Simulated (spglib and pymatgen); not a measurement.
Space group Pnma (No. 62); a = 12.386 Å, b = 8.889 Å, c = 8.058 Å, α = β = γ = 90.00°

```csv
atom,site,symmetry,x,y,z
Tb,4c,.m.,0.2998,0.2500,0.3474
Tb,4c,.m.,0.1885,0.2500,0.8843
Tb,4c,.m.,0.0024,0.2500,0.4471
Tb,8d,1,0.0636,0.5381,0.1761
Co,4c,.m.,0.0079,0.2500,0.0653
Bi,8d,1,0.1732,0.0089,0.5719
```

### Question
Expand the sites to the full conventional cell.

### Answer
32 atoms, in fractional coordinates:

```csv
atom,x,y,z
Tb,0.2002,0.7500,0.8474
Tb,0.2998,0.2500,0.3474
Tb,0.7002,0.7500,0.6526
Tb,0.7998,0.2500,0.1526
Tb,0.1885,0.2500,0.8843
Tb,0.3115,0.7500,0.3843
Tb,0.6885,0.2500,0.6157
Tb,0.8115,0.7500,0.1157
Tb,0.0024,0.2500,0.4471
Tb,0.4976,0.7500,0.9471
Tb,0.5024,0.2500,0.0529
Tb,0.9976,0.7500,0.5529
Tb,0.0636,0.5381,0.1761
Tb,0.0636,0.9619,0.1761
Tb,0.4364,0.0381,0.6761
Tb,0.4364,0.4619,0.6761
Tb,0.5636,0.5381,0.3239
Tb,0.5636,0.9619,0.3239
Tb,0.9364,0.0381,0.8239
Tb,0.9364,0.4619,0.8239
Co,0.0079,0.2500,0.0653
Co,0.4921,0.7500,0.5653
Co,0.5079,0.2500,0.4347
Co,0.9921,0.7500,0.9347
Bi,0.1732,0.0089,0.5719
Bi,0.1732,0.4911,0.5719
Bi,0.3268,0.5089,0.0719
Bi,0.3268,0.9911,0.0719
Bi,0.6732,0.0089,0.9281
Bi,0.6732,0.4911,0.9281
Bi,0.8268,0.5089,0.4281
Bi,0.8268,0.9911,0.4281
```

Coordinates from mp-1208603 of the Materials Project (computed, not measured). (spglib and pymatgen; tolerance 0.01 Å.)
